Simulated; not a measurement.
# SnH5CN2Cl3 (Amm2): excitons and absorption by GW and BSE

Wanted: the optical gap of SnH5CN2Cl3 (Amm2), as against its quasiparticle gap.

Main program and level: unnamed code; G0W0 and the Bethe-Salpeter equation on PBE, plane waves, PAW.

## (1) Set-up

Symmetry: Amm2, No. 38, orthorhombic system. Conventional cell: a = 6.040 Å, b = 7.718 Å, c = 8.308 Å, α = 90.00°, β = 90.00°, γ = 90.00°. Sn has 6 Cl at 2.74 to 3.03 Å nearest. Nearest to H lie 1 N at 1.02 Å. Nearest to H lie 1 N at 1.01 Å. H has 1 C at 1.09 Å nearest. C has 1 H at 1.09 Å and 2 N at 1.31 Å nearest. Nearest to N lie 2 H at 1.01 to 1.02 Å and 1 C at 1.31 Å. Farther neighbours and most contacts between anions are not listed.

As a file:

```
Sn H C N Cl
1.0
     6.04049    0.00000    0.00000
     0.00000    3.85919    4.15388
     0.00000   -3.85919    4.15388
Sn H C N Cl
1 5 1 2 3
Direct
  0.50000 0.37225 0.37225
  0.20550 0.72551 0.72551
  0.79450 0.72551 0.72551
  0.32968 0.91618 0.91618
  0.67032 0.91618 0.91618
  0.00000 0.05332 0.05332
  0.00000 0.92172 0.92172
  0.19109 0.84758 0.84758
  0.80891 0.84758 0.84758
  0.50000 0.85581 0.35121
  0.50000 0.35121 0.85581
  0.00000 0.39395 0.39395
```

The cell and positions are those that the Materials Project relaxed with its own functionals (PBE, PBE+U or r2SCAN), kept fixed.

## (2) The shift of the conduction bands

G0W0 replaces the xc potential by the self-energy, built once from these orbitals. Only a window of levels is corrected, while the sums run over the empty bands that the input names. This step takes PAW set soft_1 files.

This step: G0W0 on PBE, plane waves, PAW; PAW set soft_1.

The input, input.yaml:

```yaml
crystal:
  lattice:
    - [6.040487, 0.0, 0.0]
    - [0.0, 3.859191, 4.153885]
    - [0.0, -3.859191, 4.153885]
  atoms:
    - { symbol: Sn, position: [0.5, 0.372251, 0.372251] }
    - { symbol: H, position: [0.205496, 0.725508, 0.725508] }
    - { symbol: H, position: [0.794504, 0.725508, 0.725508] }
    - { symbol: H, position: [0.329683, 0.916176, 0.916176] }
    - { symbol: H, position: [0.670317, 0.916176, 0.916176] }
    - { symbol: H, position: [0.0, 0.053322, 0.053322] }
    - { symbol: C, position: [0.0, 0.921717, 0.921717] }
    - { symbol: "N", position: [0.191086, 0.847581, 0.847581] }
    - { symbol: "N", position: [0.808914, 0.847581, 0.847581] }
    - { symbol: Cl, position: [0.5, 0.855812, 0.351215] }
    - { symbol: Cl, position: [0.5, 0.351215, 0.855812] }
    - { symbol: Cl, position: [0.0, 0.393951, 0.393951] }
kpoints:
  mp_grid: { grid: [2, 4, 4] }
hamiltonian:
  xc: pbe
  pseudopotentials: { kind: paw, paw: { folder: soft_1 } }
scf:
  occupations: { method: fixed }
gw:
  n_empty_bands: 807
  ecut_chi: 150.0
  qp_bands: [v4, c4]
  qp_kpoints: band_edges
  screening: { model: contour_deformation }
```

The run is started by

```
$ dft run input.yaml --threads 2 --pin off --max-ram 92160MiB --backend cuda --events-out ev --progress --plain --runs-dir out --devices 1 --max-vram 13GiB
```

Numbers of over 12 decimals in the logs are rounded to 6 here.

The log of the run:

```text
GPUs: using 1 of 1 available (devices: 1).
Engine: dft, x86_64-unknown-linux-gnu
Pseudopotentials: kind: paw
Pseudopotential: Sn, paw, valence charge 14, recommended cutoff 420 eV (normal), soft_1/Sn.paw
Pseudopotential: H, paw, valence charge 1, recommended cutoff 420 eV (normal), soft_1/H.paw
Pseudopotential: C, paw, valence charge 4, recommended cutoff 420 eV (normal), soft_1/C.paw
Pseudopotential: N, paw, valence charge 5, recommended cutoff 420 eV (normal), soft_1/N.paw
Pseudopotential: Cl, paw, valence charge 7, recommended cutoff 420 eV (normal), soft_1/Cl.paw
Functional definition: PBE
  parameter kappa = 0.804
  parameter beta = 0.066725
  exchange = pbe_x(kappa = kappa, mu = beta*pi^2/3)
  correlation = pbe_c(beta = beta)
device memory: the entry about to start is reckoned to put 1.8 GiB on a device that reports 40.3 GiB free (of which the cap on the GPU budget leaves the run 13.0 GiB)
GPU FFT provider: cuFFT
GPU libraries: cuBLAS 13.8.2, cuFFT 12.4.0, cuSOLVER 12.3.4
Crystal: 12 atoms, lattice volume = 193.666 Å³
Basis set: ecut = 420 eV, 3785 PW (Γ)
Bands: 39, of which v1, the nominal top of the filled ones, is band 27 counted from 1 (26 counted from 0)
Symmetry: 4 space group operations
Space group: Amm2 (ITA 38), of the structure as read, at distance tolerance 5.8e-5 Å
k-points: 14 of 32 (time reversal used)
Non-local potential: Sn, projectors of the file, l = 0: 2, l = 1: 2, l = 2: 2, l = 3: 1
Non-local potential: H, projectors of the file, l = 0: 2, l = 1: 1
Non-local potential: C, projectors of the file, l = 0: 2, l = 1: 2, l = 2: 1
[...]
0    30      7.1127    -9.3957    -4.5025   -14.3099  0.7019     7.5331     7.5243  root
     0    31      7.7477    -7.5758    -4.4003   -12.3557  0.7238     8.1343     8.1273  root
     2    24      0.4517   -21.0643     3.1020   -16.8296  0.7227    -0.7516    -0.6809  root
     2    25      0.5329   -19.8334     3.1566   -15.4841  0.7119    -0.7569    -0.6599  root
     2    26      0.7477   -20.1533     3.3244   -15.6072  0.7096    -0.5860    -0.4740  root ?
[...]
3    27      0.7873   -20.2445     3.3229   -15.7013  0.7100    -0.5436    -0.4329  root ?
[...]
4    26      0.7045   -19.9784     3.2737   -15.4888  0.7101    -0.6200    -0.5114  root ?
[...]
6    24      0.4312   -19.4985     3.2271   -15.0669  0.7097    -0.8780    -0.7734  root ?
[...]
6    26      0.6960   -19.9344     3.3070   -15.4043  0.7098    -0.6403    -0.5272  root ?
[...]
7    24      0.5286   -19.8040     3.2708   -15.3216  0.7096    -0.7906    -0.6830  root ?
[...]
10    26      0.8671   -20.4818     3.3202   -15.9431  0.7112    -0.4596    -0.3513  root ?
[...]
11    26      0.8821   -20.5205     3.2920   -16.0174  0.7119    -0.4328    -0.3290  root ?
[...]
12    26      0.8129   -20.2764     3.3115   -15.7450  0.7109    -0.5172    -0.4070  root ?
[...]
13    26      0.9171   -20.6002     3.2936   -16.0967  0.7120    -0.3956    -0.2928  root ?
[...]
13    28      4.0136    -6.9459    -3.7086   -10.9729  0.7688     4.3348     4.3319  root
    13    29      4.3261    -8.0423    -3.5549   -11.8890  0.7737     4.6199     4.6177  root
    13    30      4.3975    -7.8121    -3.5678   -11.6634  0.7715     4.6831     4.6810  root
    13    31      5.6892    -9.3599    -4.4041   -15.2533  0.7580     7.2302     7.1786  root
[key lines of the parts left out:]
SCF converged after 9 iterations
Free energy (F): -10367.321137 eV
Fermi energy:    2.715889 eV
```

The job ended after 63 s (1 × NVIDIA H100 80GB HBM3 (shared by 6 runs) with 2 threads of AMD EPYC 7R13 (Zen 3), shared host; peak memory 3.3 GiB; 99 s of CPU time).

In the SCF lines HF is the Harris–Foulkes energy and dr2 the Hartree energy of the density residual, in eV; the loop may stop once dr2 is under the threshold and the program's other checks hold. Hψ counts applications of the Hamiltonian.

Numbers from this step:

```yaml
bands_summed: 834
rpa_eps_infinity_on_this_mesh_eigenvalues: 4.950, 5.537, 7.395
plane_waves_in_the_screening_matrix: 819
q_points_in_the_mesh: 32
g0w0_gap_on_the_mesh: 2.365 eV
k_of_the_valence_top: -0.5, -0.5, -0.5
k_of_the_conduction_bottom: -0.5, -0.5, -0.5
starting_gap_on_the_mesh: 1.298 eV
z_at_the_valence_top: 0.7498
z_at_the_conduction_bottom: 0.7688
least_direct_g0w0_gap_on_the_computed_points: 2.365 eV
```

The gap on the mesh goes from 1.30 eV to 2.37 eV, a correction of +1.07 eV. Between the two edge states, bare exchange in place of the xc potential would open the gap by 5.57 eV, and correlation takes back 4.50 eV.

The least gap on the mesh changes by +1.068 eV; this is taken as a rigid shift (scissors) of the empty bands in the next step.

## (3) The Bethe-Salpeter equation

Optical absorption needs the electron-hole interaction, solved here in a basis of vertical transitions on the mesh. The screening is rebuilt for this mesh, statically, with 314 empty bands and 150 eV, which need not match the G0W0 run that gave the shift.

This step: Bethe-Salpeter equation with static RPA screening on PBE, plane waves, PAW; PAW set soft_1.

input.yaml, as its differences from that of step 2:

```diff
@@ -26,6 +26,14 @@
 gw:
-  n_empty_bands: 807
-  ecut_chi: 150.0
-  qp_bands: [v4, c4]
-  qp_kpoints: band_edges
-  screening: { model: contour_deformation }
+  n_empty_bands: 314
+  ecut_chi: 150
+  qp_bands: [v1, c1]
+  qp_kpoints: []
+  bse:
+    transition_bands: [v10, c8]
+    qp_source: scissors
+    spin: both
+    broadening: 0.15
+    e_max: 8
+    de: 0.05
+    n_excitons: 12
+    scissors: 1.068
```

The log of the run:

```text
GPUs: using 1 of 1 available (devices: 1).
[...]
GPU FFT provider: cuFFT
GPU libraries: cuBLAS 13.8.2, cuFFT 12.4.0, cuSOLVER 12.3.4
Crystal: 12 atoms, lattice volume = 193.666 Å³
Basis set: ecut = 420 eV, 3785 PW (Γ)
Bands: 39, of which v1, the nominal top of the filled ones, is band 27 counted from 1 (26 counted from 0)
Symmetry: 4 space group operations
[...]
k-points: 14 of 32 (time reversal used)
[...]
GPU buffer pool allocated for 72000 grid points (all kernels)
[...]
SCF iter   1: F=—  HF=-10370.077236 eV  |F-HF|=—  |Δ(HF+E_count)|=         —  Δρ=7.28e-2  dr2=8.82e0  ethr=3.10e-3  ⟨swp⟩=5.0  Hψ=2085  notcnv=0  defer=130
[...]
SCF iter   9: F=-10367.321137 eV  HF=-10367.321137 eV  |F-HF|=2.31e-8  |Δ(HF+E_count)|=   4.96e-7  Δρ=2.14e-6  dr2=1.01e-8  ethr=1.85e-10  ⟨swp⟩=14.7  Hψ=3460  notcnv=0
SCF 1 converged in 9 iterations: F = -10367.321137 eV  dr2 = 1.01e-8
[...]
NSCF: frozen V_eff on 14 k-points
[...]
G₀W₀ screening: q 1/14
[... further progress lines ...]
BSE kernel: spin channel 1/2
BSE solve: spin channel 1/2
BSE kernel: spin channel 2/2
BSE solve: spin channel 2/2
[...]
SCF converged after 9 iterations
Free energy (F): -10367.321137 eV
[...]
Internal energy: -10367.321137 eV  (E = F + TS)
E sigma→0 (E₀):  -10367.321137 eV
Fermi energy:    2.715889 eV
[...]
--- Band table (eV; the first three rows and the last of 14) ---
  k-point 0: bands = [... 23 lower, 0.0317, 0.3217, 0.6245, 0.8384, 5.4681, 6.4474, 7.1127, 7.7477, ... 8 higher]
  k-point 1: bands = [... 23 lower, 0.0914, 0.3535, 0.6645, 0.8065, 5.4839, 6.4186, 6.8337, 6.8726, ... 8 higher]
  k-point 2: bands = [... 23 lower, 0.4517, 0.5329, 0.7477, 1.0570, 5.0118, 5.5049, 6.6972, 7.3783, ... 8 higher]
  k-point 13: bands = [... 23 lower, 0.2460, 0.7325, 0.9171, 2.7159, 4.0136, 4.3261, 4.3975, 5.6892, ... 8 higher]
--- G₀W₀: static screening alone, 32 q-points, 314 empty bands' worth ---
[...]
no quasiparticle row is asked (gw.qp_kpoints: []): no self-energy is formed
--- BSE, the full Hamiltonian: transition bands 18..35 (1-based), QP source scissors Δ = 1.0680 eV, η = 0.1500 eV ---
  direct gap over the transition bands E_g = 2.3657 eV
  independent-particle ε₂ (isotropic): the first peak in photon energy that reaches 0.5 of the largest value on the photon grid stands at 2.7000 eV
  singlet: D = 2560 transitions (at most N_k N_v N_c = 32·10·8), matrices of 26.28 MB by symmetry, their asymmetry as assembled 1.15e-17
    solver: dense (2560 poles)
    ε₂ (isotropic): the first peak in photon energy that reaches 0.5 of the largest value on the photon grid stands at 2.0000 eV
    lowest excitons Ω (binding E_g − Ω): Ω1 = 1.9827 eV (0.3830 eV) Ω2 = 2.3313 eV (0.0343 eV) Ω3 = 2.4008 eV (-0.0351 eV)
  triplet (exchange-off; dark — its exciton energies are the physical product): D = 2560 transitions (at most N_k N_v N_c = 32·10·8), matrices of 26.28 MB by symmetry, their asymmetry as assembled 1.04e-17
    solver: dense (2560 poles)
[...]
```

Elapsed: 35 s, on 1 × NVIDIA H100 80GB HBM3 (shared by 6 runs) with 2 threads; peak memory 2 GiB.

bse_excitons_triplet.tsv:

```text
# bse excitons: channel = triplet (dark — its exciton energies are the physical product), n_excitons = 12 (ranked ascending in energy_ev)
# transition_bands = [18, 35] (1-based inclusive; [v10, c8]), kernel dimension D = 2560 (at most N_k N_v N_c = 32 x 10 x 8), memory of the matrices that symmetry leaves = 26279936 bytes
# qp_source = scissors, shift_ev = 1.068000
# broadening_ev = 0.150000
# hamiltonian = full (excitation and de-excitation coupled)
# exchange_cutoff = none
# solver = dense
# direct_gap_ev = 2.365666
# matrix_asymmetry = 1.037823e-17
# rank	energy_ev	weight_ang2	binding_ev
1	1.859947	2.160873e1	0.505719
2	2.244686	1.277408e1	0.120980
3	2.298055	1.188233e1	0.067612
4	2.301295	8.018782e0	0.064371
5	2.525532	1.354425e1	-0.159866
6	2.940215	0.000000e0	-0.574549
7	2.952373	0.000000e0	-0.586707
8	2.952900	7.794102e-2	-0.587234
9	3.020318	7.027782e0	-0.654652
10	3.023275	8.726212e0	-0.657609
11	3.209142	3.375485e-1	-0.843476
12	3.256360	1.396172e-3	-0.890693
```

This step gave:

```
RPA ε∞ on this mesh (eigenvalues)                              : 4.949, 5.535, 7.390
lowest singlet exciton                                         : 1.983 eV
binding of the lowest state below the direct gap               : 0.3830 eV
first strong exciton (over a fiftieth of the strongest listed) : 1.983 eV
direct gap of the transition levels                            : 2.366 eV
transitions in the window                                      : 2560
lowest triplet exciton                                         : 1.860 eV
triplet binding                                                : 0.5057 eV
```

The binding is 1.00 times the screened Coulomb term of one mesh cell (0.38 eV), so it is not shown settled.

The lowest singlet stands at 1.983 eV, 0.383 eV under the least direct gap on its mesh.

Singlet. Exciton lines, with heights relative to the strongest:

```csv
position (eV),label,"weight, relative"
1.983,binding 0.383 eV,86
2.331,binding 0.034 eV,55
2.401,0.035 eV above the gap,48
2.631,0.265 eV above the gap,100
2.949,0.583 eV above the gap,0.0
2.957,0.591 eV above the gap,0.0
2.960,0.594 eV above the gap,0.2
3.121,0.755 eV above the gap,55
3.123,0.757 eV above the gap,46
3.260,0.894 eV above the gap,0.0
3.275,0.910 eV above the gap,0.4
3.285,0.919 eV above the gap,0.0
```

Labels count from the least direct gap. A state built on deeper or higher bands can be bound though it lies near or above that gap.

The ε₂ has structure finer than the step of the table below, so its rows give means over 0.25 eV, whole bins alone (the curve runs from 0 to 8 eV). Peaks (eV: height): BSE xx 2.000: 18.2, 2.650: 20.9, 5.150: 4.58; BSE yy 2.400: 10.2, 3.100: 9.85, 4.100: 4.83, 4.700: 4.17; BSE zz 2.350: 11.3, 3.100: 11.5, 4.100: 4.99, 4.700: 3.70; no interaction, no local fields xx 2.350: 5.81, 3.250: 12.4, 4.050: 11.8, 4.450: 10.8; no interaction, no local fields yy 2.750: 5.04, 3.550: 8.44, 4.450: 5.48, 5.050: 3.60.

Lorentzian half-width 0.15 eV; transition window only. Limits: finite bands, cutoff and mesh; no spin-orbit coupling; coarse k mesh; exciton not shown settled in the k mesh. Table of ε₂ by photon energy; means over each step:

```csv
photon energy (eV),BSE xx,BSE yy,BSE zz,"no interaction, no local fields xx","no interaction, no local fields yy","no interaction, no local fields zz"
0.25,0.0826,0.0272,0.0325,0.0271,0.0131,0.0157
0.50,0.179,0.0574,0.0687,0.0564,0.0272,0.0326
0.75,0.310,0.0945,0.114,0.0910,0.0432,0.0521
1.00,0.520,0.145,0.176,0.136,0.0629,0.0763
1.25,0.925,0.221,0.274,0.199,0.0887,0.109
1.50,1.97,0.355,0.454,0.304,0.126,0.157
1.75,6.43,0.642,0.869,0.514,0.185,0.237
2.00,15.2,1.51,2.32,1.14,0.296,0.399
2.25,7.79,5.61,8.34,3.86,0.567,0.849
2.50,13.6,7.26,6.14,3.85,1.65,2.92
2.75,13.7,3.25,3.20,2.16,4.20,4.66
3.00,4.49,6.63,7.67,4.52,2.13,1.94
3.25,4.73,6.69,7.48,10.4,2.39,2.59
3.50,4.64,2.63,3.24,6.38,6.69,7.64
3.75,2.79,2.35,2.76,7.22,4.44,5.23
4.00,2.33,3.85,3.85,10.1,3.25,3.72
4.25,2.23,3.13,3.12,8.09,3.07,3.36
4.50,2.02,2.86,2.44,9.15,4.62,5.00
4.75,1.63,3.59,3.28,5.47,2.51,2.68
5.00,3.08,2.08,2.08,5.03,3.21,3.43
5.25,3.37,1.80,2.00,4.51,3.01,2.90
5.50,1.77,1.31,2.00,3.09,3.30,3.16
5.75,1.84,1.13,1.49,2.67,3.31,3.45
6.00,1.35,1.58,1.41,3.81,2.44,2.80
6.25,0.814,1.67,1.70,4.14,1.31,1.63
6.50,0.629,1.68,1.64,3.40,1.33,1.70
6.75,0.512,2.20,1.94,2.34,1.63,1.85
7.00,0.571,1.65,1.84,1.89,1.76,1.77
7.25,0.623,1.41,2.09,1.30,2.09,1.93
7.50,0.552,1.18,2.08,1.13,2.02,2.00
7.75,0.988,0.873,1.33,0.901,1.64,1.57
```

Lorentzian half-width 0.15 eV; transition window only. Table of ε₁ by photon energy:

```csv
photon energy (eV),BSE xx,BSE yy,BSE zz,"no interaction, no local fields xx","no interaction, no local fields yy","no interaction, no local fields zz"
0.00,7.31,4.41,4.88,5.64,3.74,4.14
0.25,7.38,4.43,4.91,5.66,3.75,4.15
0.50,7.59,4.50,4.99,5.73,3.79,4.19
0.75,7.98,4.63,5.13,5.85,3.84,4.26
1.00,8.62,4.82,5.37,6.03,3.93,4.36
1.25,9.69,5.11,5.72,6.30,4.05,4.51
1.50,11.6,5.55,6.28,6.69,4.22,4.73
1.75,15.3,6.28,7.21,7.30,4.47,5.03
2.00,6.72,7.60,8.98,8.34,4.84,5.51
2.25,3.74,9.68,9.92,9.60,5.44,6.32
2.50,9.81,1.01,0.635,5.18,6.52,7.69
2.75,-8.16,3.23,4.08,7.45,4.89,3.17
3.00,-3.92,6.08,7.05,10.7,3.59,4.06
3.25,-0.471,-2.01,-2.73,6.15,5.78,6.44
3.50,-1.90,-0.354,-0.337,4.26,5.89,6.79
3.75,-2.46,1.19,0.563,4.32,0.565,0.278
4.00,-0.541,2.34,2.01,4.90,1.55,1.32
4.25,-0.936,-0.235,-0.791,1.04,2.83,2.80
4.50,-0.499,1.29,1.06,-1.98,0.715,0.505
4.75,0.239,-0.597,-0.112,-1.41,0.826,0.733
5.00,1.31,-0.520,-0.142,-1.93,1.77,1.58
5.25,-1.89,-0.280,0.236,-1.66,1.01,0.756
5.50,-0.981,-0.00679,0.273,-1.49,1.15,1.47
5.75,-0.852,0.485,0.0972,-0.301,0.420,0.705
6.00,-1.22,0.987,0.687,0.379,-0.646,-0.591
6.25,-0.849,0.423,0.732,-1.18,-0.128,0.0512
6.50,-0.498,0.806,0.583,-2.15,0.754,0.662
6.75,-0.199,0.238,0.907,-1.87,0.789,0.685
7.00,0.0954,-0.169,0.288,-1.75,1.01,0.687
7.25,0.0925,-0.0692,0.711,-1.48,0.666,0.913
7.50,0.359,-0.185,-0.389,-1.06,0.318,0.443
7.75,0.700,-0.0324,-0.312,-0.909,0.450,0.622
8.00,0.0687,0.337,0.126,-0.519,0.638,1.16
```

## (4) The same with G0W0 levels in place of the rigid shift

Each level now takes its own G0W0 correction in place of one rigid shift; window or cutoffs may differ too, as the input shows.

input.yaml, as its differences from that of step 3:

```diff
@@ -26,14 +26,13 @@
 gw:
-  n_empty_bands: 314
+  n_empty_bands: 578
   ecut_chi: 150
   qp_bands: [v1, c1]
-  qp_kpoints: []
+  screening: { model: contour_deformation }
   bse:
-    transition_bands: [v10, c8]
-    qp_source: scissors
+    transition_bands: [v7, c4]
+    qp_source: gw
     spin: both
     broadening: 0.15
-    e_max: 8
+    e_max: 6
     de: 0.05
     n_excitons: 12
-    scissors: 1.068
```

The log of the run:

```text
GPUs: using 1 of 1 available (devices: 1).
[...]
GPU FFT provider: cuFFT
GPU libraries: cuBLAS 13.8.2, cuFFT 12.4.0, cuSOLVER 12.3.4
Crystal: 12 atoms, lattice volume = 193.666 Å³
Basis set: ecut = 420 eV, 3785 PW (Γ)
Bands: 39, of which v1, the nominal top of the filled ones, is band 27 counted from 1 (26 counted from 0)
Symmetry: 4 space group operations
[...]
k-points: 14 of 32 (time reversal used)
[...]
GPU buffer pool allocated for 72000 grid points (all kernels)
[...]
SCF iter   1: F=—  HF=-10370.077236 eV  |F-HF|=—  |Δ(HF+E_count)|=         —  Δρ=7.28e-2  dr2=8.82e0  ethr=3.10e-3  ⟨swp⟩=5.0  Hψ=2085  notcnv=0  defer=130
[...]
SCF iter   9: F=-10367.321137 eV  HF=-10367.321137 eV  |F-HF|=2.31e-8  |Δ(HF+E_count)|=   4.96e-7  Δρ=2.14e-6  dr2=1.01e-8  ethr=1.85e-10  ⟨swp⟩=14.7  Hψ=3460  notcnv=0
SCF 1 converged in 9 iterations: F = -10367.321137 eV  dr2 = 1.01e-8
[...]
0    26      0.6245   -20.0340     3.2713   -15.6038  0.7103    -0.6206    -0.5343  root
     0    27      0.8384   -20.3866     3.3662   -15.8377  0.7102    -0.4387    -0.3444  root
     0    28      5.4681    -8.7483    -4.1088   -14.2396  0.7650     6.8959     6.8505  root
[...]
3    28      5.4723    -8.9921    -4.2259   -14.4741  0.7619     6.8554     6.7283  root ?
[...]
4    29      5.5024    -8.9493    -4.2573   -14.4595  0.7618     6.8793     6.7554  root ?
[...]
13    28      4.0136    -6.9459    -3.6581   -10.9729  0.7690     4.3864     4.3825  root
    13    29      4.3261    -8.0423    -3.4984   -11.8890  0.7738     4.6774     4.6742  root
    13    30      4.3975    -7.8121    -3.5120   -11.6634  0.7716     4.7399     4.7368  root
    13    31      5.6892    -9.3599    -4.3284   -15.2533  0.7582     7.3043     7.2542  root
[...]
direct gap over the transition bands E_g = 2.3452 eV
[...]
solver: dense (896 poles)
[...]
solver: dense (896 poles)
[...]
[key lines of the parts left out:]
SCF converged after 9 iterations
Free energy (F): -10367.321137 eV
Fermi energy:    2.715889 eV
```

Elapsed: 1.9 min, on 1 × NVIDIA H100 80GB HBM3 (shared by 6 runs) with 2 threads; peak memory 2.4 GiB.

Numbers from this step:

- RPA ε∞ on this mesh (eigenvalues): 4.950, 5.537, 7.394
- lowest singlet exciton: 1.981 eV
- binding of the lowest state below the direct gap: 0.3646 eV
- first strong exciton (over a fiftieth of the strongest listed): 1.981 eV
- direct gap of the transition levels: 2.345 eV
- transitions in the window: 896
- lowest triplet exciton: 1.876 eV
- triplet binding: 0.4689 eV

The binding is 0.95 times the screened Coulomb term of one mesh cell (0.38 eV), so it is not shown settled.

The lowest singlet stands at 1.981 eV, 0.365 eV under the least direct gap on its mesh; the first exciton run gave 1.983 eV and 0.383 eV.

[end of part 1 of 2]

[Paths, hosts, dates, memory and timing lines, banners, echoed tables and standing remarks are left out of the program output.]

[Logs are printed without paths, hosts, clocks, repeated set-up lines and the standing remarks that a program may print on its own settings, such as how far it seeks lower states.]

[Runs of the session that timed out or met a known fault of the program may be left out.]

[Cells called generated may have been cut or substituted from an entry of the Crystallography Open Database or the Materials Project.]

[Hosts, paths, dates, database ids (printed as entryN), source tags and the programs' standing remarks are cut or masked in the printed files.]
